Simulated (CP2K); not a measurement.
CP2K run on the (100) slab of RuO2 (cut from a parent of space group no. 136; 6 atoms in the cell): self-consistent single point.

Method: PBEsol, GPW, DZVP-MOLOPT-SR-GTH basis, GTH-PBE potentials (GTH_POTENTIALS) in CP2K 2026.2.

The change in words: vacuum of 6 angstrom (first run: 14 Å); SURFACE_DIPOLE_CORRECTION: default → T. Reference geometry:
```
RuO2
1.0
    4.50347     0.00000     0.00000
    0.00000     3.11933     0.00000
    0.00000     0.00000    17.99910
Ru O
2 4
Direct
  0.00000   0.00000   0.56255
  0.50000   0.50000   0.43745
  0.30600   0.00000   0.38891
  0.19400   0.50000   0.51401
  0.80600   0.50000   0.61109
  0.69400   0.00000   0.48599
```

Reference input (self-consistent single point, DFT PBEsol, GPW, DZVP-MOLOPT-SR-GTH basis, GTH-PBE potentials (GTH_POTENTIALS)): CUTOFF = 500 Ry; REL_CUTOFF = 40 Ry; SMEAR/METHOD = GAUSSIAN; SIGMA = 0.1 eV; KPOINTS/SCHEME = MONKHORST-PACK 4 5 1; GAMMA_CENTERED = T; XC_FUNCTIONAL = PBE:PBESOL; Ru/BASIS_SET = DZVP-MOLOPT-SR-GTH; Ru/POTENTIAL = GTH-PBE-q16; O/BASIS_SET = DZVP-MOLOPT-SR-GTH; O/POTENTIAL = GTH-PBE-q6; METHOD = GPW. This run's input differs from it in these lines:

```diff
@@ -11,2 +11,4 @@
     POTENTIAL_FILE_NAME GTH_POTENTIALS
+    SURFACE_DIPOLE_CORRECTION T
+    SURF_DIP_DIR Z
     &QS
@@ -67,3 +69,3 @@
     &CELL
-      ABC 4.50347000 3.11933000 17.99910300
+      ABC 4.50347000 3.11933000 9.99911300
       ALPHA_BETA_GAMMA 90.00000000 90.00000000 90.00000000
@@ -73,8 +75,8 @@
       SCALED
-      Ru       0.00000000     0.00000000     0.56255100
-      Ru       0.50000000     0.50000000     0.43744900
-      O        0.30600000     0.00000000     0.38890800
-      O        0.19400000     0.50000000     0.51401500
-      O        0.80600000     0.50000000     0.61109200
-      O        0.69400000     0.00000000     0.48599100
+      Ru       0.00000000     0.00000000     0.61259600
+      Ru       0.50000000     0.50000000     0.38740400
+      O        0.30600000     0.00000000     0.30002700
+      O        0.19400000     0.50000000     0.52522800
+      O        0.80600000     0.50000000     0.69997300
+      O        0.69400000     0.00000000     0.47478300
     &END COORD
```

Output, abridged:

```
 SCF WAVEFUNCTION OPTIMIZATION

  Step     Update method      Time    Convergence         Total energy    Change

 *******************************************************************************
 *   ___                                                                       *
 *  /   \                                                                      *
 * [ABORT]                                                                     *
 *  \___/       Dipole correction needs more vacuum space above the surface    *
 *    |                                                                        *
   [... lines left out ...]
 * / \                                                    surface_dipole.F:207 *
 *******************************************************************************

 ===== Routine Calling Stack =====

            9 calc_dipsurf_potential
            8 qs_ks_build_kohn_sham_matrix
            7 rebuild_ks_matrix
            6 qs_ks_update_qs_env
            5 scf_env_do_scf_inner_loop
            4 scf_env_do_scf
            3 qs_energies
            2 qs_forces
            1 CP2K
Abort(1) on node 0 (rank 0 in comm 0): application called MPI_Abort(MPI_COMM_WORLD, 1) - process 0
```

The program stopped with an error. 

The starting cell has typed, rounded lattice constants, without a prior relaxation at this level. The slab is cut from that crystal, and its faces are unrelaxed. Its lattice was rescaled by up to half a per cent. Values carry the incompleteness of an atom-centred basis. The potentials were made for another functional than the one used.
